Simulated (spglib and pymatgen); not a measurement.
Simulated powder pattern, Co Kα, λ = 1.79026 Å (kinematic, ideal powder, no thermal factors, no anomalous dispersion; the 14 strongest lines at most, above 1 %, up to 2θ = 90°):

```
2θ (°)  I/Imax (%)
------  ----------
27.21           15
37.11           13
40.01          100
40.19           89
41.36           26
46.30           31
46.72           18
46.90           47
50.41           34
64.28           14
68.02           19
68.35           12
82.00           22
82.38           13
```

**Question.** Pick the candidate that matches the pattern.
(A) PrGa3Pt, I-4m2 (No. 119), a = b = 4.2208 Å, c = 10.7424 Å, α = β = γ = 90.00°
(B) PrCdGa, P-62m (No. 189), a = b = 7.4509 Å, c = 4.5133 Å, α = β = 90.00°, γ = 120.00°
(C) Pr2Ni2Sn, Immm (No. 71), a = 4.3683 Å, b = 5.7419 Å, c = 8.6742 Å, α = β = γ = 90.00°
(D) PrGaNi, Pnma (No. 62), a = 7.2085 Å, b = 4.4990 Å, c = 7.1316 Å, α = β = γ = 90.00°

**Answer.** D, PrGaNi, Pnma (No. 62), a = 7.2085 Å, b = 4.4990 Å, c = 7.1316 Å, α = β = γ = 90.00°

Other candidates: PrGa3Pt, DFT-relaxed, Materials Project mp-1219973; Pr2Ni2Sn, DFT-relaxed, Materials Project mp-1068489; PrCdGa, DFT-relaxed, Materials Project mp-1079448.

The structure is the DFT-relaxed one (GGA, GGA+U or r2SCAN) of Materials Project entry mp-1103558. Analysis: spglib and pymatgen, 0.01 Å.
